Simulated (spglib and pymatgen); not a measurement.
This cell was written in a non-standard basis with a shifted origin.

```xyz
12
Lattice="-0.1684 1.4942 3.9759 0.9725 8.2531 -3.0604 -6.3906 8.8807 -3.6082" Properties=species:S:1:pos:R:3 pbc="T T T"
Au    -3.3729    11.3467    -1.1085
Au    -0.4621     4.7175     1.5061
Au    -2.7495     8.8767    -2.4261
Au     0.1504     8.1163    -2.0175
Au    -3.8053     6.3947    -1.5381
Ca    -1.7136     7.5338     0.3947
Ca    -5.1093     8.9210    -0.2705
Ca    -1.6126    11.9637    -3.5381
Ca    -5.3987    11.1338    -3.3866
Cd    -5.7928    14.3910    -4.6274
Cd    -0.6267    10.4962    -0.6726
Cd    -3.9298    13.9204    -2.0993
```

**Question.** Reduce this cell to its standard setting and name the space group.

**Answer.** Monoclinic, point group m, Pearson symbol mP12; the primitive cell holds 12 atoms. Sites, in one of the equivalent choices of origin:

Space group Pm (No. 6); a = 7.410 Å, b = 4.251 Å, c = 8.856 Å, α = γ = 90.00°, β = 90.27°

```csv
atom,site,symmetry,x,y,z
Ca,1b,m,0.5434,0.5000,0.8147
Ca,1b,m,0.0393,0.5000,0.6764
Ca,1a,m,0.4636,0.0000,0.1935
Ca,1a,m,0.9422,0.0000,0.3252
Cd,1b,m,0.1439,0.5000,0.0631
Cd,1a,m,0.3644,0.0000,0.5599
Cd,1a,m,0.8628,0.0000,0.9369
Au,1b,m,0.7500,0.5000,0.1242
Au,1b,m,0.2453,0.5000,0.3711
Au,1a,m,0.2507,0.0000,0.8684
Au,1a,m,0.7471,0.0000,0.6339
Au,1b,m,0.6473,0.5000,0.4327
```

The structure is the DFT-relaxed one (GGA, GGA+U or r2SCAN) of Materials Project entry mp-1227574. Worked out with spglib and pymatgen to 0.01 Å.
